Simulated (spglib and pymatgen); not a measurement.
**Cs2LiAlF6 structure problem**

An unreduced description of a crystal follows.

```
CELL_PARAMETERS angstrom
      1.12261    -7.88905    -1.48658
      3.71026    -4.81183     1.65643
     -4.16398    -6.73468     1.73568
ATOMIC_POSITIONS crystal
  Al 0.57836 0.50956 0.53664
  Cs 0.51637 0.90489 0.86998
  Cs 0.64036 0.11423 0.20331
  F  0.22609 0.99598 0.67079
  F  0.93063 0.42559 0.40249
  F  0.62854 0.59353 0.26834
  F  0.22609 0.59353 0.67079
  F  0.93063 0.02314 0.40249
  F  0.52818 0.42559 0.80494
  Li 0.07836 0.00956 0.53664
```

Problem. Reduce this cell to its standard setting and name the space group.

Solution. Trigonal, point group -3m, Pearson symbol hP10; the primitive cell holds 10 atoms. Sites, in one of the equivalent choices of origin:

Space group P-3m1 (No. 164); a = 6.2979 Å, b = 6.2979 Å, c = 5.1033 Å, α = 90.00°, β = 90.00°, γ = 120.00°

```
atom  site  symmetry       x       y       z
----  ----  --------  ------  ------  ------
Cs      2d       3m.  0.3333  0.6667  0.2287
Li      1a      -3m.  0.0000  0.0000  0.0000
Al      1b      -3m.  0.0000  0.0000  0.5000
F       6i       .m.  0.2683  0.1341  0.2819
```

The structure is the DFT-relaxed one (GGA, GGA+U or r2SCAN) of Materials Project entry mp-1206808. Worked out with spglib and pymatgen to 0.01 Å.
